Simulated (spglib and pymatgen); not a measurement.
# K3B12H12I: one structure

Space group R-3m, hexagonal axes (No. 166); a = 10.322 Å, b = 10.322 Å, c = 11.392 Å, α = 90.00°, β = 90.00°, γ = 120.00°

```tsv
atom	site	symmetry	x	y	z
K	9e	.2/m	0.0000	0.5000	0.0000
B	18h	.m	0.0930	0.1859	0.0279
B	18h	.m	0.1147	0.0573	0.1182
H	18h	.m	0.1592	0.3183	0.0486
H	18h	.m	0.1959	0.0979	0.2024
I	3b	-3m	0.0000	0.0000	0.5000
```

Primitive lattice vectors (Å):
```
 5.1609   2.9796   3.7973
-5.1609   2.9796   3.7973
 0.0000  -5.9593   3.7973
```

**Question.** Give the reciprocal lattice vectors (with 2π) and the volume of the Brillouin zone.

**Answer.** rows in 1/Å:
```
 0.6087   0.3515   0.5515
-0.6087   0.3515   0.5515
 0.0000  -0.7029   0.5515
```

Zone volume 0.7080 Å⁻³.

**Question.** Reduce the Γ-centred 5×5×5 Monkhorst–Pack mesh by symmetry and time reversal: how many points are left?

**Answer.** 19 of 125.

The structure is the DFT-relaxed one (GGA, GGA+U or r2SCAN) of Materials Project entry mp-24240. (spglib and pymatgen; tolerance 0.01 Å.)
